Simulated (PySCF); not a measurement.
Gas-phase reaction: 2 ZrO2 + 4 ZrCl4.H2O + Cl2 = 6 ZrCl3OH + H2O2

Energies from PySCF (xtb for GFN2), thermal terms from the rigid-rotor harmonic-oscillator model, ideal gas at 1 bar. S°(298 K) at PBE0/def2-TZVP differs from the NASA 1993 table for ZrO2 (-6 J/mol/K), H2O2 (-8 J/mol/K); whether the harmonic model or the table's entry is off was not settled. † marks an energy on the PBE0/def2-TZVP geometry and frequencies; other levels use their own. MP2 and CCSD(T) freeze the core. All species are closed-shell singlets. Zr: scalar-relativistic def2 core potential, no spin-orbit coupling. No R ln 2 is added for the mirror-image form of H2O2. Adducts (ZrCl4.H2O) have no counterpoise correction, and HF, PBE, BLYP, B3LYP and PBE0 lack dispersion. ZrCl4.H2O, ZrCl3OH: computed as isolated molecules; such fragments, hydroxides, amides, oligomers or adducts are transient or little studied in the gas. MP2 isn't extrapolated to the basis-set limit; its ΔH°(298 K) is -860.1 kJ in def2-SVP and -817.1 kJ in def2-TZVPP. CCSD(T) isn't extrapolated to the basis-set limit. The harmonic model lacks anharmonicity and excited electronic states, which grow with temperature; levels with a mode under 35 cm⁻¹ are left out. Internal rotation in H2O2 is treated as a harmonic vibration of one conformer, which makes the entropy rough. Soft modes under 120 cm⁻¹ make the harmonic entropy rough for ZrCl4.H2O, ZrCl3OH. Warning, large T1 diagnostic: ZrO2 (CCSD(T)/def2-SVP†). Warning, point group unlike the PBE0 one: H2O2 (GFN2-xTB).

ΔH° and ΔS° at 298 K: CCSD(T)/def2-SVP† -963 kJ, -1 J/K; GFN2-xTB -1062 kJ, 0 J/K; M06-2X/def2-TZVP† -960 kJ, -1 J/K; MP2/def2-SVP† -860 kJ, -1 J/K.

**Question.** With the heat capacities included, give log10 K (1 bar) at 500, 600, 800, 1200, 2500 K from CCSD(T)/def2-SVP†, GFN2-xTB, M06-2X/def2-TZVP†, MP2/def2-SVP†.

**Answer.** 
```tsv
T (K)	CCSD(T)/def2-SVP†	GFN2-xTB	M06-2X/def2-TZVP†	MP2/def2-SVP†
500	100.7	110.9	100.3	89.9
600	83.9	92.4	83.7	75.0
800	63.1	69.4	62.9	56.3
1200	42.2	46.3	42.1	37.7
2500	20.5	22.2	20.5	18.4
```
